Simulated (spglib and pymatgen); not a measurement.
This cell was written in a non-standard basis with a shifted origin.

```cif
data_Ce2Ho6S12
_chemical_formula_sum 'Ce2 Ho6 S12'
_space_group_name_H-M_alt 'P 1'
_space_group_IT_number 1
_cell_length_a 11.04144
_cell_length_b 11.73234
_cell_length_c 18.15219
_cell_angle_alpha 139.435
_cell_angle_beta 143.823
_cell_angle_gamma 19.761
loop_
_space_group_symop_operation_xyz
  'x, y, z'
loop_
_atom_site_label
_atom_site_type_symbol
_atom_site_fract_x
_atom_site_fract_y
_atom_site_fract_z
_atom_site_occupancy
Ce1 Ce 0.03556 0.55898 0.91068 1
Ce2 Ce 0.02296 0.05898 0.29868 1
Ho1 Ho 0.59916 0.55898 0.10378 1
Ho2 Ho 0.50386 0.55898 0.77148 1
Ho3 Ho 0.45936 0.05898 0.10558 1
Ho4 Ho 0.53106 0.55898 0.51748 1
Ho5 Ho 0.52746 0.05898 0.69188 1
Ho6 Ho 0.55466 0.05898 0.43788 1
S1 S 0.19506 0.55898 0.14018 1
S2 S 0.73146 0.05898 0.66298 1
S3 S 0.32706 0.55898 0.54638 1
S4 S 0.28976 0.05898 0.69748 1
S5 S 0.68876 0.55898 0.99268 1
S6 S 0.77526 0.55898 0.33378 1
S7 S 0.76876 0.55898 0.51188 1
S8 S 0.28326 0.05898 0.87558 1
S9 S 0.83386 0.05898 0.35488 1
S10 S 0.86346 0.05898 0.06918 1
S11 S 0.36976 0.05898 0.21668 1
S12 S 0.22466 0.55898 0.85448 1
```

Problem. What is the symmetry of this crystal? Give space group, standard cell and sites.

Solution. Monoclinic, point group 2/m, Pearson symbol mP20; the primitive cell holds 20 atoms. Sites, in one of the equivalent choices of origin:

Space group P2₁/m (No. 11); a = 11.041 Å, b = 3.967 Å, c = 11.307 Å, α = γ = 90.00°, β = 108.62°

| atom | site | symmetry | x | y | z |
|---|---|---|---|---|---|
| Ce | 2e | m | 0.5497 | 0.7500 | 0.1940 |
| Ho | 2e | m | 0.1792 | 0.7500 | 0.0009 |
| Ho | 2e | m | 0.0578 | 0.2500 | 0.6668 |
| Ho | 2e | m | 0.3390 | 0.2500 | 0.4128 |
| S | 2e | m | 0.0215 | 0.2500 | 0.8880 |
| S | 2e | m | 0.3044 | 0.7500 | 0.2502 |
| S | 2e | m | 0.1061 | 0.2500 | 0.4417 |
| S | 2e | m | 0.5823 | 0.2500 | 0.4072 |
| S | 2e | m | 0.7669 | 0.2500 | 0.2291 |
| S | 2e | m | 0.3803 | 0.2500 | 0.0355 |

Coordinates from mp-1189290 of the Materials Project (computed, not measured). By spglib and pymatgen, symprec 0.01 Å.
